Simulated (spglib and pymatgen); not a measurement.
```yaml
crystal:
  lattice:
    - [-2.03964, 2.03964, 11.37456]
    - [2.03964, -2.03964, 11.37456]
    - [2.03964, 2.03964, -11.37456]
  atoms:
    - { symbol: Sr, position: [0.00000, 0.00000, 0.00000] }
    - { symbol: Sr, position: [0.15180, 0.15180, 0.00000] }
    - { symbol: Sr, position: [0.84820, 0.84820, 0.00000] }
    - { symbol: Fe, position: [0.42460, 0.42460, 0.00000] }
    - { symbol: Fe, position: [0.57540, 0.57540, 0.00000] }
    - { symbol: Cl, position: [0.29520, 0.29520, 0.00000] }
    - { symbol: Cl, position: [0.70480, 0.70480, 0.00000] }
    - { symbol: O, position: [0.57760, 0.07760, 0.50000] }
    - { symbol: O, position: [0.42240, 0.92240, 0.50000] }
    - { symbol: O, position: [0.92240, 0.42240, 0.50000] }
    - { symbol: O, position: [0.07760, 0.57760, 0.50000] }
```

**Question.** Convert this structure to an XYZ file.

**Answer.** 
```xyz
11
Lattice="-2.0396 2.0396 11.3746 2.0396 -2.0396 11.3746 2.0396 2.0396 -11.3746" Properties=species:S:1:pos:R:3 pbc="T T T"
Sr     0.0000     0.0000     0.0000
Sr     0.0000     0.0000     3.4533
Sr     0.0000     0.0000    19.2958
Fe     0.0000     0.0000     9.6593
Fe     0.0000     0.0000    13.0898
Cl     0.0000     0.0000     6.7155
Cl     0.0000     0.0000    16.0336
O      0.0000     2.0396     1.7653
O      2.0396     0.0000     9.6092
O      0.0000     2.0396     9.6092
O      2.0396     0.0000     1.7653
```

Structure: Materials Project mp-1103214, relaxed with DFT. (spglib and pymatgen; tolerance 0.01 Å.)
